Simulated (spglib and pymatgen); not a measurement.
# Tl2Hg2PdCl8 in C2/m

```cif
data_Cl16Hg4Pd2Tl4
_chemical_formula_sum 'Tl4 Hg4 Pd2 Cl16'
_space_group_name_H-M_alt 'C2/m'
_space_group_IT_number 12
_space_group_name_Hall '-C 2y'
_cell_length_a 11.59041
_cell_length_b 6.95908
_cell_length_c 10.14974
_cell_angle_alpha 90.000
_cell_angle_beta 108.995
_cell_angle_gamma 90.000
loop_
_space_group_symop_operation_xyz
  'x, y, z'
  '-x, -y, -z'
  '-x, y, -z'
  'x, -y, z'
  'x+1/2, y+1/2, z'
  '-x+1/2, -y+1/2, -z'
  '-x+1/2, y+1/2, -z'
  'x+1/2, -y+1/2, z'
loop_
_atom_site_label
_atom_site_type_symbol
_atom_site_symmetry_multiplicity
_atom_site_Wyckoff_symbol
_atom_site_fract_x
_atom_site_fract_y
_atom_site_fract_z
_atom_site_occupancy
Tl1 Tl 4 i 0.39664 0.00000 0.15821 1
Hg1 Hg 4 i 0.13397 0.00000 0.40025 1
Pd1 Pd 2 a 0.00000 0.00000 0.00000 1
Cl1 Cl 8 j 0.13375 0.23563 0.12594 1
Cl2 Cl 4 i 0.34691 0.00000 0.50170 1
Cl3 Cl 4 i 0.07991 0.00000 0.69144 1
```

Task: Describe the stacking of atomic layers parallel to (001) and the surface mesh of an ideal cut.

Result: Surface mesh 6.760 Å × 6.760 Å, angle 118.0°, area 40.33 Å². The stacking repeats (up to a lateral shift) every 9.597 Å. Layers (atoms within 0.1 Å grouped), per mesh:

| layer | height (Å) | atoms | gap to next (Å) |
|---|---|---|---|
| 1 | 0.00 | Cl | 0.88 |
| 2 | 0.88 | Hg | 0.96 |
| 3 | 1.84 | Cl2 | 0.96 |
| 4 | 2.79 | Hg | 0.88 |
| 5 | 3.67 | Cl | 1.44 |
| 6 | 5.12 | Tl | 0.31 |
| 7 | 5.43 | Cl2 | 1.21 |
| 8 | 6.64 | Pd | 1.21 |
| 9 | 7.84 | Cl2 | 0.31 |
| 10 | 8.15 | Tl | 1.44 |

The structure is the DFT-relaxed one (GGA, GGA+U or r2SCAN) of Materials Project entry mp-569675. Worked out with spglib and pymatgen to 0.01 Å.
